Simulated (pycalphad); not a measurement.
Phase fractions of Mg-28.42Cu-19.62Zn (wt.%)

CALPHAD calculation (pycalphad, COST 507 light-alloy database (1999)), 1 atm. The data set is of 1999 and partly superseded. Phase fractions are per mole of atoms. Kinetics are ignored, which matters at the lower temperatures.

| T (°C) | liquid | LAVES_C15 | hcp | CUMG2 |
|---|---|---|---|---|
| 537 | 1.000 | - | - | - |
| 497 | 0.989 | 0.011 | - | - |
| 457 | 0.933 | 0.067 | - | - |
| 417 | - | 0.317 | 0.543 | 0.140 |
| 377 | - | ? | ? | ? |
| 337 | - | 0.308 | 0.535 | 0.157 |
| 297 | - | 0.305 | 0.530 | 0.165 |
| 257 | - | 0.301 | 0.526 | 0.172 |
| 217 | - | 0.298 | 0.522 | 0.180 |
| 177 | - | ? | ? | ? |
| 137 | - | 0.291 | 0.514 | 0.195 |
| 97 | - | 0.287 | 0.511 | 0.202 |

Q: What belongs in the gaps?

A: 
- 377, LAVES_C15: 0.312
- 377, hcp: 0.539
- 377, CUMG2: 0.149
- 177, LAVES_C15: 0.294
- 177, hcp: 0.518
- 177, CUMG2: 0.187

Database names, with the compositions (at.%) that they take in these runs: LAVES_C15: Zn 32-36 Mg 33 Cu 30-34; CUMG2: Mg 67 Cu 33.
